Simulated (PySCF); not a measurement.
Gas-phase reaction: 2 GaH2Cl + 2 GaH = 2 GaCl + Ga2H6

Computed with PySCF and rigid-rotor harmonic-oscillator thermochemistry at 1 bar. † marks an energy on the PBE0/def2-TZVP geometry and frequencies; other levels use their own. CCSD(T) freezes the core. All species are closed-shell singlets. Ga: all electrons, no relativistic terms. GaH2Cl, GaH, Ga2H6: computed as isolated molecules; such fragments, hydroxides, amides, oligomers or adducts are transient or little studied in the gas. CCSD(T) isn't extrapolated to the basis-set limit; its ΔH°(298 K) is -235.7 kJ in def2-SVP and -257.7 kJ in def2-TZVPP. The harmonic model lacks anharmonicity and excited electronic states, which grow with temperature; levels with a mode under 35 cm⁻¹ are left out.

| level | ΔE electronic, kJ | ΔH°(298 K), kJ | ΔS°(298 K), J/K | ΔG°(800 K), kJ |
|---|---|---|---|---|
| CCSD(T)/def2-SVP† | -253 | -236 | -151 | -115 |
| CCSD(T)/def2-TZVPP† | -275 | -258 | -151 | -137 |
| PBE/def2-SVP | -289 | -272 | -151 | -151 |
| PBE0/def2-TZVP | -280 | -263 | -151 | -142 |
| LDA/def2-TZVP† | -338 | -321 | -151 | -200 |
| ωB97X-V/def2-TZVP† | -270 | -253 | -151 | -132 |
ΔH° is lowest at LDA/def2-TZVP† and highest at CCSD(T)/def2-SVP†. No reference value is set beside these.
